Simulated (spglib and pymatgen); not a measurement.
Simulated powder pattern, Cu Kα1, λ = 1.54056 Å (kinematic, ideal powder, no thermal factors, no anomalous dispersion; the 14 strongest lines at most, above 1 %, up to 2θ = 90°):

```tsv
2θ (°)	I/Imax (%)
19.40	53
20.14	23
20.57	27
24.53	100
25.17	26
25.63	31
27.91	48
28.20	65
28.30	43
28.64	58
32.80	40
41.36	18
41.41	16
42.02	16
```

**Question.** Pick the candidate that matches the pattern.
A. SnSO4, P-1 (No. 2), a = 5.4583 Å, b = 7.2530 Å, c = 9.1440 Å, α = 90.08°, β = 91.03°, γ = 91.25°
B. Sn(SeO3)2, P2₁/c (No. 14), a = 4.7977 Å, b = 8.5889 Å, c = 6.9877 Å, α = γ = 90.00°, β = 110.78°
C. BaSnS3, Pnma (No. 62), a = 8.6085 Å, b = 3.9602 Å, c = 14.6978 Å, α = β = γ = 90.00°
D. Zr5Sn3S, P6₃/mcm (No. 193), a = b = 8.5576 Å, c = 5.9886 Å, α = β = 90.00°, γ = 120.00°

**Answer.** A, SnSO4, P-1 (No. 2), a = 5.4583 Å, b = 7.2530 Å, c = 9.1440 Å, α = 90.08°, β = 91.03°, γ = 91.25°

Other candidates: Sn(SeO3)2, DFT-relaxed, Materials Project mp-555682; Zr5Sn3S, DFT-relaxed, Materials Project mp-1189510; BaSnS3, DFT-relaxed, Materials Project mp-1183370.

Structure: Materials Project mp-645774, relaxed with DFT. (spglib and pymatgen; tolerance 0.01 Å.)
